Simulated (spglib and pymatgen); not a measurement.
## Sr$_{2}$YOsO$_{6}$: a form to analyse

Here is the system:

```yaml
crystal:
  lattice:
    - [5.84644, 0.00000, 0.00000]
    - [0.00000, 5.88543, 0.00000]
    - [-5.81699, 0.00000, 8.27613]
  atoms:
    - { symbol: Sr, position: [0.25779, 0.03359, 0.75093] }
    - { symbol: Sr, position: [0.74221, 0.96641, 0.24907] }
    - { symbol: Sr, position: [0.74221, 0.53359, 0.74907] }
    - { symbol: Sr, position: [0.25779, 0.46641, 0.25093] }
    - { symbol: Y, position: [0.00000, 0.50000, 0.50000] }
    - { symbol: Y, position: [0.00000, 0.00000, 0.00000] }
    - { symbol: Os, position: [0.50000, 0.00000, 0.50000] }
    - { symbol: Os, position: [0.50000, 0.50000, 0.00000] }
    - { symbol: O, position: [0.19139, 0.48094, 0.76630] }
    - { symbol: O, position: [0.80861, 0.51906, 0.23370] }
    - { symbol: O, position: [0.80861, 0.98094, 0.73370] }
    - { symbol: O, position: [0.19139, 0.01906, 0.26630] }
    - { symbol: O, position: [0.73128, 0.19981, 0.46128] }
    - { symbol: O, position: [0.26872, 0.80019, 0.53872] }
    - { symbol: O, position: [0.26872, 0.69981, 0.03872] }
    - { symbol: O, position: [0.73128, 0.30019, 0.96128] }
    - { symbol: O, position: [0.65641, 0.72877, 0.45994] }
    - { symbol: O, position: [0.34359, 0.27123, 0.54006] }
    - { symbol: O, position: [0.34359, 0.22877, 0.04006] }
    - { symbol: O, position: [0.65641, 0.77123, 0.95994] }
```

Q: Determine the space group and list the independent atoms.

A: Monoclinic, point group 2/m, Pearson symbol mP20; the primitive cell holds 20 atoms. Sites, in one of the equivalent choices of origin:

Space group P2₁/c (No. 14); a = 5.846 Å, b = 5.885 Å, c = 10.116 Å, α = γ = 90.00°, β = 125.10°

```json
[
 {"atom": "Sr", "site": "4e", "symmetry": "1", "x": "0.2578", "y": "0.4664", "z": "0.2509"},
 {"atom": "Y", "site": "2a", "symmetry": "-1", "x": "0.0000", "y": "0.0000", "z": "0.0000"},
 {"atom": "Os", "site": "2d", "symmetry": "-1", "x": "0.5000", "y": "0.0000", "z": "0.5000"},
 {"atom": "O", "site": "4e", "symmetry": "1", "x": "0.1914", "y": "0.0191", "z": "0.2663"},
 {"atom": "O", "site": "4e", "symmetry": "1", "x": "0.2687", "y": "0.6998", "z": "0.0387"},
 {"atom": "O", "site": "4e", "symmetry": "1", "x": "0.3436", "y": "0.2288", "z": "0.0401"}
]
```

Structure: Materials Project mp-1105147, relaxed with DFT. Analysis: spglib and pymatgen, 0.01 Å.
